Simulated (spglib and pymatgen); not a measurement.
Data:

```xyz
11
Lattice="7.2918 0.0000 0.0000 -3.6459 6.3149 0.0000 0.0000 0.0000 3.8090" Properties=species:S:1:pos:R:3 pbc="T T T"
Yb     0.0000     0.0000     0.0000
As     3.6459     3.9372     1.9045
As     5.2326     1.1889     1.9045
As     2.0592     1.1889     1.9045
As     0.0000     4.2099     0.0000
Rh     3.6459     0.4414     0.0000
Rh     2.2052     2.9367     0.0000
Rh     5.0866     2.9367     0.0000
Rh     1.4694     5.0583     1.9045
Rh     0.0000     2.5133     1.9045
Rh    -1.4694     5.0583     1.9045
```

Q: Reduce this cell to its standard setting and name the space group.

A: Hexagonal, point group -6m2, Pearson symbol hP11; the primitive cell holds 11 atoms. Sites, in one of the equivalent choices of origin:

Space group P-6m2 (No. 187); a = 7.2918 Å, b = 7.2918 Å, c = 3.8090 Å, α = 90.00°, β = 90.00°, γ = 120.00°

| atom | site | symmetry | x | y | z |
|---|---|---|---|---|---|
| Yb | 1a | -6m2 | 0.0000 | 0.0000 | 0.0000 |
| As | 3k | mm2 | 0.3765 | 0.1883 | 0.5000 |
| As | 1c | -6m2 | 0.3333 | 0.6667 | 0.0000 |
| Rh | 3j | mm2 | 0.5350 | 0.0699 | 0.0000 |
| Rh | 3k | mm2 | 0.1990 | 0.3980 | 0.5000 |

Structure: Materials Project mp-20082, relaxed with DFT. By spglib and pymatgen, symprec 0.01 Å.
